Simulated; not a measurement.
# Convergence test for a (001) slab of LaYMg6 (cut from a parent of space group no. 38; 16 atoms in the cell)

```
CELL_PARAMETERS angstrom
      4.92573     0.00000     0.00000
      0.00000     8.25544     0.00000
      0.00000     0.00000    21.61450
ATOMIC_POSITIONS crystal
  La 0.50000 0.50000 0.55995
  La 0.50000 0.00000 0.32713
  Y  0.50000 0.50000 0.32386
  Y  0.50000 0.00000 0.55667
  Mg 0.50000 0.24381 0.67421
  Mg 0.50000 0.75619 0.67421
  Mg 0.00000 0.23811 0.56170
  Mg 0.00000 0.76189 0.56170
  Mg 0.00000 0.50000 0.67614
  Mg 0.00000 0.50000 0.44252
  Mg 0.50000 0.74381 0.44139
  Mg 0.50000 0.25619 0.44139
  Mg 0.00000 0.73811 0.32888
  Mg 0.00000 0.26189 0.32888
  Mg 0.00000 0.00000 0.44332
  Mg 0.00000 0.00000 0.67534
```

Method: LDA (PW92), default PAW files made with PBE (plane waves).

The starting cell comes from a database of computed structures (which also holds hypothetical and non-ambient phases and stackings), without a prior relaxation at this level. The slab is cut from that crystal, and its faces are unrelaxed. Its lattice was rescaled in the plane by a random factor within 2.5 % of one. The two faces of this cut differ, and no dipole correction was used.

Held fixed: kpoints.mp_grid.grid = 5 3 1; hamiltonian.xc = lda; hamiltonian.pseudopotentials = {kind: paw} (the program's default PAW files); scf.occupations.method = methfessel_paxton; scf.occupations.width = 0.1 eV.

ΔF is the free energy per atom less that of the last row (840 eV).

The series runs over basis.ecutwfc = 170 eV; 210 eV; 250 eV; 295 eV; 335 eV; 380 eV; 420 eV; 485 eV; 545 eV; 630 eV; 735 eV; 840 eV.

**Question.** From which setting on does the largest force stay within 0.005 eV/Å of the last one?

**Answer.** From basis.ecutwfc = 295 eV on; the one before it is off by 0.0060 eV/Å. The value it settles on is 0.452 eV/Å at this level of theory and with the other settings as held.

**Question.** From which setting on does the energy stay within 10 meV/atom of the last one?

**Answer.** From basis.ecutwfc = 335 eV on; the one before it is off by 28 meV/atom.

```tsv
basis.ecutwfc	ΔF (meV/atom)	largest force (eV/Å)	plane waves	rough core time (s)
170 eV	5329.9	0.634	4431	10
210 eV	1030.4	0.470	6047	10
250 eV	199.9	0.458	7939	20
295 eV	28.2	0.452	10107	30
335 eV	4.2	0.452	12259	40
380 eV	0.48	0.452	14773	40
420 eV	0.20	0.452	17195	40
485 eV	0.12	0.452	21317	70
545 eV	0.08	0.452	25451	60
630 eV	0.05	0.452	31577	90
735 eV	0.02	0.452	39687	90
840 eV	0.00	0.452	48643	200
```

Keys are those of the program.
